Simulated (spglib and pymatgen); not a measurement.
An unreduced description of a crystal follows.

```yaml
crystal:
  lattice:
    - [0.00000, 0.00000, -18.57177]
    - [0.00000, -7.27035, 18.57177]
    - [-6.88181, -7.27035, 0.00000]
  atoms:
    - { symbol: Cs, position: [0.26478, 0.41405, 0.30632] }
    - { symbol: Cs, position: [0.03858, 0.54186, 0.34411] }
    - { symbol: Cs, position: [0.22528, 0.05530, 0.84411] }
    - { symbol: Cs, position: [0.07466, 0.25869, 0.80632] }
    - { symbol: Cs, position: [0.56104, 0.89106, 0.49491] }
    - { symbol: Cs, position: [0.00364, 0.68767, 0.53270] }
    - { symbol: Cs, position: [0.88304, 0.53231, 0.03270] }
    - { symbol: Cs, position: [0.40122, 0.40450, 0.99491] }
    - { symbol: S, position: [0.62380, 0.17214, 0.85036] }
    - { symbol: S, position: [0.57388, 0.55275, 0.48607] }
    - { symbol: S, position: [0.33144, 0.18587, 0.35295] }
    - { symbol: S, position: [0.14666, 0.16429, 0.66826] }
    - { symbol: S, position: [0.10472, 0.42539, 0.45367] }
    - { symbol: S, position: [0.72588, 0.77422, 0.48866] }
    - { symbol: S, position: [0.70030, 0.52097, 0.88535] }
    - { symbol: S, position: [0.26444, 0.78207, 0.67076] }
    - { symbol: S, position: [0.46890, 0.78457, 0.16826] }
    - { symbol: S, position: [0.51533, 0.20924, 0.50899] }
    - { symbol: S, position: [0.91474, 0.39361, 0.85295] }
    - { symbol: S, position: [0.48108, 0.99371, 0.38535] }
    - { symbol: S, position: [0.34612, 0.16179, 0.17076] }
    - { symbol: S, position: [0.24888, 0.53384, 0.98866] }
    - { symbol: S, position: [0.41877, 0.05816, 0.00899] }
    - { symbol: S, position: [0.62756, 0.41252, 0.35036] }
    - { symbol: S, position: [0.40606, 0.76049, 0.98607] }
    - { symbol: S, position: [0.74881, 0.88820, 0.33003] }
    - { symbol: S, position: [0.94002, 0.95265, 0.95367] }
    - { symbol: S, position: [0.54321, 0.73712, 0.83003] }
```

**Question.** Find the space group, the conventional cell and the occupied Wyckoff positions.

**Answer.** Orthorhombic, point group 222, Pearson symbol oP28; the primitive cell holds 28 atoms. Sites, in one of the equivalent choices of origin:

Space group P2₁2₁2₁ (No. 19); a = 6.8818 Å, b = 7.2703 Å, c = 18.5718 Å, α = β = γ = 90.00°

```csv
atom,site,symmetry,x,y,z
Cs,4a,1,0.1132,0.5777,0.0174
Cs,4a,1,0.4246,0.2567,0.1634
S,4a,1,0.0895,0.0755,0.0273
S,4a,1,0.0342,0.2364,0.6540
S,4a,1,0.0692,0.6202,0.3817
S,4a,1,0.0666,0.3961,0.3122
S,4a,1,0.2488,0.1899,0.3510
```

Coordinates from mp-1193140 of the Materials Project (computed, not measured). By spglib and pymatgen, symprec 0.01 Å.
